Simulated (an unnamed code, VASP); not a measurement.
## BP in two plane-wave programs

One calculation is typed for both programs; each brings its own data sets and cutoff. How far apart do they land?

Method: plane waves, with VASP 6.6.1 beside it; zone-centre phonons at r2SCAN, in the unnamed code.

**1. Set-up**

Symmetry: F-43m, No. 216, cubic system. Conventional cell: a = 4.532 Å, b = 4.532 Å, c = 4.532 Å, α = 90.00°, β = 90.00°, γ = 90.00°. P has 4 B at 1.96 Å nearest. Nearest to B lie 4 P at 1.96 Å. Farther neighbours are not listed.

Structure file:

```
P B
1.0
     0.00000    2.26624    2.26624
     2.26624    0.00000    2.26624
     2.26624    2.26624    0.00000
P B
1 1
Direct
  0.75000 0.75000 0.75000
  0.00000 0.00000 0.00000
```

**2. VASP: zone-centre phonons, r2SCAN**

Second derivatives magnify differences that forces hide, and they need a tight electronic threshold.

Lines of VASP's logs that name or quote its potential files are left out.

File INCAR:

```
SYSTEM = BP
PREC = Accurate
ENCUT = 450
EDIFF = 1E-08
NELM = 100
ISMEAR = 0
SIGMA = 0.03
LREAL = .FALSE.
ALGO = Normal
METAGGA = R2SCAN
LASPH = .TRUE.
NBANDS = 10
LORBIT = 11
LWAVE = .FALSE.
LCHARG = .FALSE.
KPAR = 2
IBRION = 6
NFREE = 2
POTIM = 0.015
NSW = 1
ISIF = 2
```

File POSCAR:

```
BP
1.0
    0.0000000000      2.2662428441      2.2662428441
    2.2662428441      0.0000000000      2.2662428441
    2.2662428441      2.2662428441      0.0000000000
P B
1 1
Direct
    0.7500000000      0.7500000000      0.7500000000
    0.0000000000      0.0000000000      0.0000000000
```

File KPOINTS:

```
Automatic mesh
0
Gamma
8 8 8
0 0 0
```

The projector-augmented-wave data sets are P and B (PBE family, release 64).

Command:

```console
$ mpirun -np 2 vasp_std
```

Numbers of over 12 decimals in the logs are rounded to 6 here.

The program printed:

```text
[banner, memory and clock lines left out]
running    2 mpi-ranks, on    1 nodes
 distrk:  each k-point on    1 cores,    2 groups
 distr:  one band on    1 cores,    1 groups

 POSCAR found type information on POSCAR P B
 POSCAR found :  2 types and       2 ions
|                                                                             |
|               ----> ADVICE to this user running VASP <----                  |
|                                                                             |
|     You enforced a specific xc type in the INCAR file but a different       |
|     [... a line on the potential file left out ...]
|     I HOPE YOU KNOW WHAT YOU ARE DOING!                                     |
|                                                                             |

 LDA part: xc-table for (None), standard interpolation
 POSCAR, INCAR and KPOINTS ok, starting setup
 FFT: planning ... GRIDC
 FFT: planning ... GRID_SOFT
 FFT: planning ... GRID
 WAVECAR not read
 entering main loop
       N       E                     dE             d eps       ncg     rms          rms(c)
DAV:   1     0.158523074543E+01    0.15852E+01   -0.38172E+03   588   0.660E+02
DAV:   2    -0.187718223708E+02   -0.20357E+02   -0.19621E+02   818   0.106E+02
DAV:   3    -0.191762117564E+02   -0.40439E+00   -0.40400E+00   700   0.144E+01
DAV:   4    -0.191775404960E+02   -0.13287E-02   -0.13287E-02   716   0.976E-01
DAV:   5    -0.191775472280E+02   -0.67319E-05   -0.67318E-05   712   0.644E-02    0.797E+00
DAV:   6    -0.173590833600E+02    0.18185E+01   -0.10832E+00   706   0.585E+00    0.483E+00
DAV:   7    -0.173109371042E+02    0.48146E-01   -0.22168E-01   724   0.269E+00    0.142E+00
DAV:   8    -0.173078942944E+02    0.30428E-02   -0.17938E-02   730   0.103E+00    0.176E-01
DAV:   9    -0.173082053441E+02   -0.31105E-03   -0.66426E-04   682   0.206E-01    0.699E-02
DAV:  10    -0.173082762994E+02   -0.70955E-04   -0.77932E-05   698   0.729E-02    0.215E-02
DAV:  11    -0.173082767769E+02   -0.47752E-06   -0.41882E-06   762   0.152E-02    0.145E-02
DAV:  12    -0.173082776876E+02   -0.91064E-06   -0.31058E-07   678   0.417E-03    0.139E-03
DAV:  13    -0.173082777155E+02   -0.27928E-07   -0.72685E-08   720   0.138E-03    0.122E-03
DAV:  14    -0.173082776902E+02    0.25346E-07   -0.29029E-09   340   0.385E-04    0.109E-04
DAV:  15    -0.173082776766E+02    0.13597E-07   -0.26331E-10   320   0.122E-04    0.176E-04
DAV:  16    -0.173082776823E+02   -0.57435E-08   -0.33118E-11   318   0.441E-05
   1 F= -.17308278E+02 E0= -.17308278E+02  d E =-.302184E-20
[...]
2 F= -.17306047E+02 E0= -.17306047E+02  d E =-.120884E-18
[...]
3 F= -.17306047E+02 E0= -.17306047E+02  d E =-.121372E-18
[...]
4 F= -.17306047E+02 E0= -.17306047E+02  d E =-.121322E-18
 Finite differences progress:
  Degree of freedom:   2/  2
  Displacement:        1/  2
  Total:               3/  4
 bond charge predicted
       N       E                     dE             d eps       ncg     rms          rms(c)
DAV:   1    -0.173057640502E+02    0.28338E-03   -0.50187E-01  1920   0.486E+00    0.262E-01
DAV:   2    -0.173062025209E+02   -0.43847E-03   -0.62678E-03  2358   0.604E-01    0.109E-01
DAV:   3    -0.173060325296E+02    0.16999E-03   -0.58396E-04  2206   0.161E-01    0.253E-02
DAV:   4    -0.173060446633E+02   -0.12134E-04   -0.54862E-05  2228   0.593E-02    0.901E-03
DAV:   5    -0.173060475320E+02   -0.28687E-05   -0.36958E-06  2132   0.167E-02    0.244E-03
DAV:   6    -0.173060474658E+02    0.66205E-07   -0.16495E-07  2336   0.289E-03    0.100E-03
DAV:   7    -0.173060474419E+02    0.23936E-07   -0.12053E-08  1662   0.931E-04    0.293E-04
DAV:   8    -0.173060474348E+02    0.70751E-08   -0.59333E-10  1068   0.209E-04
   5 F= -.17306047E+02 E0= -.17306047E+02  d E =-.121138E-18
 Finite differences progress:
  Degree of freedom:   2/  2
  Displacement:        2/  2
  Total:               4/  4
```

Parts of OUTCAR (step 2):

```text
ion  position               nearest neighbor table
   1  0.750  0.750  0.750-   2 1.96   2 1.96   2 1.96   2 1.96
   2  0.000  0.000  0.000-   1 1.96   1 1.96   1 1.96   1 1.96

  LATTYP: Found a face centered cubic cell.
 ALAT       =     4.5324856882

 Subroutine GETGRP returns: Found 24 space group operations
 (whereof 24 operations were pure point group operations)

The static configuration has the point symmetry T_d .

 Found     29 irreducible k-points:

   k-points           NKPTS =     29   k-points in BZ     NKDIM =     29   number of bands    NBANDS=     10

   dimension x,y,z NGX =    24 NGY =   24 NGZ =   24
   dimension x,y,z NGXF=    48 NGYF=   48 NGZF=   48

   ENCUT  =  450.0 eV  33.07 Ry    5.75 a.u.   5.54  5.54  5.54*2*pi/ulx,y,z

   NELECT =       8.0000    total number of electrons

 k-points in reciprocal lattice and weights: Automatic mesh
   0.00000000  0.00000000  0.00000000       0.002
   0.12500000  0.00000000  0.00000000       0.016
   0.25000000  0.00000000  0.00000000       0.016
   0.37500000  0.00000000  0.00000000       0.016
   0.50000000  0.00000000  0.00000000       0.008
   0.12500000  0.12500000  0.00000000       0.012
   0.25000000  0.12500000  0.00000000       0.047
   0.37500000  0.12500000  0.00000000       0.047
   0.50000000  0.12500000  0.00000000       0.047
[...]
-0.37500000  0.50000000  0.12500000       0.023
  -0.25000000  0.50000000  0.25000000       0.012

 average (electrostatic) potential at core
       1 -84.2734       2 -26.0216

 E-fermi :   7.7305

 k-point     1 :       0.0000    0.0000    0.0000
  band No.  band energies     occupation
      1      -8.8604      2.00000
      2       7.3098      2.00000
      3       7.4348      2.00000
      4       7.5575      2.00000
      5      10.9965      0.00000
      6      11.0770      0.00000
      7      11.1605      0.00000
      8      15.5017      0.00000
      9      19.8648      0.00000
    ...

 k-point     2 :       0.1250    0.0000    0.0000
  band No.  band energies     occupation
      1      -8.5639      2.00000
      2       5.4278      2.00000
      3       6.9389      2.00000
      4       7.0815      2.00000
      5      11.6464      0.00000
      6      11.6822      0.00000
      7      11.7813      0.00000
      8      16.3159      0.00000
      9      19.1733      0.00000
    ...

 k-point     3 :       0.2500    0.0000    0.0000
  band No.  band energies     occupation
      1      -7.6936      2.00000
      2       2.2915      2.00000
      3       6.2009      2.00000
      4       6.3307      2.00000
      5      11.8149      0.00000
      6      12.4728      0.00000
      7      12.6151      0.00000
      8      17.8542      0.00000
      9      18.9053      0.00000
    ...

  Total        0.0015091      0.0053350      0.0053350      0.0000000      0.1034831      0.0000000
  in kB        0.1038649      0.3671916      0.3671916      0.0000000      7.1224680      0.0000000
  external PRESSURE =       0.2794160 kB  Pullay stress =       0.0000000 kB

  energy-cutoff  :      450.00
  volume of cell :       23.28
      direct lattice vectors                 reciprocal lattice vectors
     0.000000000  2.266242844  2.266242844    -0.220629489  0.220629489  0.220629489
     2.266242844  0.000000000  2.266242844     0.220629489 -0.220629489  0.220629489
     2.266242844  2.266242844  0.000000000     0.220629489  0.220629489 -0.220629489

 POSITION                                       TOTAL-FORCE (eV/Angst)
 -----------------------------------------------------------------------------------
      3.39936      3.39936      3.39936        -0.297329      0.000000      0.000000
     -0.01500      0.00000      0.00000         0.297329      0.000000      0.000000
 -----------------------------------------------------------------------------------
    total drift:                                0.000019     -0.000000     -0.000000

  FREE ENERGIE OF THE ION-ELECTRON SYSTEM (eV)
  ---------------------------------------------------
  free  energy   TOTEN  =       -17.3060474348 eV

  energy  without entropy=      -17.3060474348  energy(sigma->0) =      -17.30604743

 Eigenvectors and eigenvalues of the dynamical matrix
 ----------------------------------------------------

   1 f  =   24.587472 THz   154.487641 2PiTHz  820.149773 cm-1   101.685566 meV
             X         Y         Z           dx          dy          dz
      3.399364  3.399364  3.399364    -0.507607    0.032750    0.000000
      0.000000  0.000000  0.000000     0.859180   -0.055432    0.000000

   2 f  =   24.587472 THz   154.487641 2PiTHz  820.149773 cm-1   101.685566 meV
             X         Y         Z           dx          dy          dz
      3.399364  3.399364  3.399364     0.000000    0.000000   -0.508662
      0.000000  0.000000  0.000000     0.000000    0.000000    0.860966

   3 f  =   24.587472 THz   154.487641 2PiTHz  820.149773 cm-1   101.685566 meV
             X         Y         Z           dx          dy          dz
      3.399364  3.399364  3.399364    -0.032750   -0.507607    0.000000
      0.000000  0.000000  0.000000     0.055432    0.859180    0.000000

   4 f/i=    0.000226 THz     0.001417 2PiTHz    0.007524 cm-1     0.000933 meV
             X         Y         Z           dx          dy          dz
      3.399364  3.399364  3.399364    -0.269967   -0.817545    0.000000
      0.000000  0.000000  0.000000    -0.159498   -0.483009    0.000000

   5 f/i=    0.000226 THz     0.001417 2PiTHz    0.007524 cm-1     0.000933 meV
             X         Y         Z           dx          dy          dz
      3.399364  3.399364  3.399364     0.000000    0.000000    0.860966
      0.000000  0.000000  0.000000     0.000000    0.000000    0.508662

   6 f/i=    0.000226 THz     0.001417 2PiTHz    0.007524 cm-1     0.000933 meV
             X         Y         Z           dx          dy          dz
      3.399364  3.399364  3.399364     0.817545   -0.269967    0.000000
      0.000000  0.000000  0.000000     0.483009   -0.159498    0.000000

 ELASTIC MODULI CONTR FROM IONIC RELAXATION (kBar)
 Direction    XX          YY          ZZ          XY          YZ          ZX
 --------------------------------------------------------------------------------
 XX          -0.0000     -0.0000     -0.0000     -0.0000      0.0000      0.0000
 YY          -0.0000     -0.0000     -0.0000     -0.0000     -0.0000      0.0000
 ZZ          -0.0000     -0.0000     -0.0000      0.0000     -0.0000      0.0000
 XY          -0.0000     -0.0000      0.0000   -165.1437      0.0000      0.0000
 YZ           0.0000     -0.0000     -0.0000      0.0000   -165.1437      0.0000
 ZX           0.0000      0.0000      0.0000      0.0000      0.0000   -165.1437
 --------------------------------------------------------------------------------

 total charge
# of ion       s       p       d       tot
------------------------------------------
    1        0.986   1.590   0.000   2.576
    2        0.680   1.273   0.000   1.953
--------------------------------------------------
tot          1.666   2.864   0.000   4.529

[... 3 further parts left out ...]
```

**3. The unnamed code: zone-centre phonons, r2SCAN**

The unnamed code runs on its default PAW (the set named soft_2) files.

The same cell, functional, mesh and smearing now go to the unnamed code, which takes its cutoff from its data sets.

File input.yaml:

```yaml
crystal:
  lattice:
    - [0.0, 2.2662428441, 2.2662428441]
    - [2.2662428441, 0.0, 2.2662428441]
    - [2.2662428441, 2.2662428441, 0.0]
  atoms:
    - { symbol: P, position: [0.75, 0.75, 0.75] }
    - { symbol: B, position: [0.0, 0.0, 0.0] }
hamiltonian:
  xc: r2scan
  pseudopotentials: { kind: paw }
kpoints:
  mp_grid: { grid: [8, 8, 8] }
scf:
  occupations: { method: gaussian, width: 0.03 }
phonons:
  method: dfpt
  qpoints: [[0, 0, 0]]
```

Command:

```console
$ dft run input.yaml --threads 4 --pin off --max-ram 9216MiB --backend cpu --events-out ev --progress --plain --runs-dir out
```

The program printed:

```text
Engine: dft, aarch64-unknown-linux-gnu
Pseudopotentials: kind: paw
Pseudopotential: P, paw, valence charge 5, recommended cutoff 500 eV (meta_gga), P.paw
Pseudopotential: B, paw, valence charge 3, recommended cutoff 500 eV (meta_gga), B.paw
Functional definition: r2SCAN
  parameter k0 = 0.174
  parameter k1 = 0.065
  parameter a1 = 4.9479
  exchange = r2scan_x(k0 = k0, k1 = k1, a1 = a1)
  correlation = r2scan_c
Crystal: 2 atoms, lattice volume = 23.278 Å³
Basis set: ecut = 500 eV, 609 PW (Γ), exchange–correlation on 120×120×120 points (125 copies of the dense FFT grid, shifted against one another)
Bands: 8, of which v1, the nominal top of the filled ones, is band 4 counted from 1 (3 counted from 0)
Symmetry: 24 space group operations
k-points: 95 of 512 (irreducible under 4 space group operations, time reversal used)
Non-local potential: P, projectors of the file, l = 0: 2, l = 1: 2, l = 2: 2
Non-local potential: B, projectors of the file, l = 0: 2, l = 1: 2, l = 2: 1
PAW form: soft (Blöchl's): semilocal exchange-correlation on the pseudo side does not see the compensation charge
PAW frozen core: P, regenerated for the run's functional (the file was generated under x = pbe(κ = 0.804, μ = 0.219515), c = pbe(β = 0.066725))
PAW frozen core: B, regenerated for the run's functional (the file was generated under x = pbe(κ = 0.804, μ = 0.219515), c = pbe(β = 0.066725))
PAW one-centre angular grid: P, 302 points (default); XC on 160 Gauss nodes
PAW one-centre angular grid: B, 302 points (default); XC on 160 Gauss nodes
Initial density: superposition of atomic densities (neutral atoms: chi_scale 0, normalization atom), corrected by the library's trained network
Initial wavefunctions: pseudopotential atomic-orbital guess
Functional: x = r2scan, c = r2scan; τ floored in thin density (d = 2e-4 eV/Å³)
SCF iter   1: F=—  HF=-916.648989 eV  |F-HF|=—  |Δ(HF+E_count)|=         —  Δρ=4.40e-3  dr2=2.24e-3  dr2_τ=1.32e-1  ethr=1.77e-3  ⟨swp⟩=6.1  Hψ=7191  notcnv=0
preconditioner: auto → none  [insulator: Δε(μ)=1.398 eV  Ē_g=13.640 eV  σ=0.030 eV  W_gap=1.00  n_scr=0 (ndim 8)  ℏωp=21.8 eV  f_vac=0.000  D(μ)=0.00/eV (n_scr^D=0)  ε∞_Penn≈3.5]
SCF iter   2: F=—  HF=-916.685120 eV  |F-HF|=—  |Δ(HF+E_count)|=   3.61e-2  Δρ=2.94e-3  dr2=9.36e-4  dr2_τ=3.89e-5  ethr=2.81e-5  ⟨swp⟩=2.9  Hψ=2462  notcnv=0
SCF iter   3: F=—  HF=-916.685271 eV  |F-HF|=—  |Δ(HF+E_count)|=   1.51e-4  Δρ=9.75e-4  dr2=2.46e-4  dr2_τ=1.70e-5  ethr=1.17e-5  ⟨swp⟩=2.8  Hψ=1296  notcnv=0
SCF iter   4: F=—  HF=-916.685209 eV  |F-HF|=—  |Δ(HF+E_count)|=   6.21e-5  Δρ=2.93e-4  dr2=1.09e-5  dr2_τ=7.12e-7  ethr=3.07e-6  ⟨swp⟩=2.2  Hψ=1113  notcnv=0
SCF iter   5: F=—  HF=-916.685210 eV  |F-HF|=—  |Δ(HF+E_count)|=   9.40e-7  Δρ=4.89e-5  dr2=2.49e-7  dr2_τ=2.71e-8  ethr=1.37e-7  ⟨swp⟩=2.2  Hψ=1131  notcnv=0
SCF iter   6: F=—  HF=-916.685210 eV  |F-HF|=—  |Δ(HF+E_count)|=   4.50e-7  Δρ=7.58e-6  dr2=5.76e-9  dr2_τ=4.90e-10  ethr=3.12e-9  ⟨swp⟩=2.0  Hψ=1132  notcnv=0
SCF iter   7: F=—  HF=-916.685210 eV  |F-HF|=—  |Δ(HF+E_count)|=   5.74e-9  Δρ=2.92e-6  dr2=9.41e-10  dr2_τ=3.76e-11  ethr=7.19e-11  ⟨swp⟩=2.0  Hψ=1140  notcnv=0
SCF iter   8: F=—  HF=-916.685210 eV  |F-HF|=—  |Δ(HF+E_count)|=  5.63e-10  Δρ=5.50e-7  dr2=3.53e-11  dr2_τ=1.15e-12  ethr=1.18e-11  ⟨swp⟩=2.0  Hψ=1140  notcnv=0
SCF iter   9: F=-916.685210 eV  HF=-916.685210 eV  |F-HF|=4.55e-13  |Δ(HF+E_count)|=  1.55e-11  Δρ=6.67e-8  dr2=5.43e-13  dr2_τ=1.77e-14  ethr=1.00e-12  ⟨swp⟩=6.9  Hψ=4313  notcnv=0
SCF 1 converged in 9 iterations: F = -916.685210 eV  dr2 = 5.43e-13
  greatest PAW one-centre occupation: 0.773 electrons in one spin orbital (limit 2), on the P atom at site 0 (counted from 0), in its partial waves of l = 0
DFPT response loops at Γ: preconditioner auto → none (the input reference at scf.mixing.eps_inf says where Resta's filter doesn't serve); β = 0.50; Broyden in place of MSR1
SCF converged after 9 iterations
Free energy (F): -916.685210 eV
Harris-Foulkes:  -916.685210 eV  (|F-HF|=4.55e-13)
Internal energy: -916.685210 eV  (E = F + TS)
E sigma→0 (E₀):  -916.685210 eV
Fermi energy:    10.006276 eV
--- Per-component energies (eV) ---
  E_band       = 19.370518
  E_kinetic    = 121.639814
  E_local      = -66.574826  (includes V_loc(G=0)·N_el)
  E_nonlocal   = 44.177724
  E_hartree    = 17.010264
  E_xc         = -91.149352
  E_vxc        = -108.202169  (∫ρ·V_xc dr)
  E_paw        = -655.840696  (= ΣΔE_a)
  E_vpaw       = -10.626805  (= ΣTr[D̂ρ^β])
  E_aug_tail   = -0.000001  (compensation charges beyond the density's cutoff)
  E_vtau       = 4.936253  (kinetic-family band-sum trace: ∫τ·v_τ [+ j·A + Jᵃ·Aᵃ] dr)
  E_ewald      = -285.838853
  E_core_change = -0.109284  (= ΣΔE_core)
  E_smearing   = -0.000000  (= −TS)
  E_closure    = 0.000000  (closes the sum)
  Σ components = -916.685210   (vs F -916.685210, Δ=0.00e0)
--- Band table (eV; the first three rows and the last of 95) ---
  k-point 0: bands = ["-7.0255", "9.2853", "9.2853", "9.2853", "12.8907", "12.8907", "12.8907", "17.3238"]
  k-point 1: bands = ["-6.7292", "7.3220", "8.8282", "8.8282", "13.5067", "13.5229", "13.5229", "18.1411"]
  k-point 2: bands = ["-5.8601", "4.1634", "8.0932", "8.0932", "13.6249", "14.3398", "14.3398", "19.6813"]
  k-point 94: bands = ["-1.5563", "0.6422", "3.3254", "3.5276", "15.0279", "16.4568", "17.0900", "17.1851"]
--- Phonons (Γ-DFPT): 2 representative perturbations + reference, on 95 of 512 k-points (Σ response iterations 11) ---
  k mesh reduced under 4 symmetry operations, with k and −k counted as one. Each operation leaves every solved perturbation unchanged. A smaller set is not considered because the functional reads the kinetic-energy density
  ASR residual: 3.117e-4 → 0.000e0 eV/Å²; symmetrization residual: 8.836e-7 eV/Å²
  ASR residual per site (eV/Å²): 1.83e-4 3.12e-4
  Γ frequencies (cm⁻¹): 0.00 0.00 0.00 820.89 820.89 820.89
  non-analytic LO–TO correction: not included (Born effective charges unavailable; polar crystals: no LO–TO splitting at Γ)
--- Phonons (arbitrary-q DFPT): 1 explicit q-point ---
  q = [0, 0, 0] (of the zone-centre solve; hermiticity 8.90e-8, symmetrization 1.70e-15): -0.00 0.00 0.00 820.89 820.89 820.89
  sum rule: each row above includes the acoustic sum rule's correction from the zone centre's row sums; it moved no ω² by more than (2.80 cm⁻¹)²
```

The job ended after 4.2 s (4 threads of Arm Neoverse V2, shared host; peak memory 0.68 GiB; 14 s of CPU time).

**4. Comparison**

Known differences besides the PAW data sets themselves: VASP keeps PBE cores, the unnamed code makes them for the functional; the cutoff is 500 eV in the unnamed code and 450 eV in VASP; VASP uses finite displacements, the unnamed code perturbation theory. Total energies have different zeros and are not compared.

Compared:

```tsv
quantity	unnamed code	VASP	difference
mode 4 to 6 (cm⁻¹)	820.9	820.1	+0.09 %
```

**5. Outcome**

```
difference in mode 4 to 6 (zone-centre phonons, r2SCAN) : 0.090 %
```

What this shows: The difference in mode 4 to 6 is 0.090 % (zone-centre phonons, r2SCAN), within the 3 % picked in this series as the mark of a large difference. Differences of this kind measure data sets and numerical settings, not the functional's error against experiment.

[Lines on the potential files, build, host, timing and source positions are cut from VASP's logs without a mark.]

[Logs are printed without paths, hosts, clocks, repeated set-up lines and the standing remarks that a program may print on its own settings, such as how far it seeks lower states.]

[Hosts, paths, dates, database ids (printed as entryN), source tags and the programs' standing remarks are cut or masked in the printed files.]
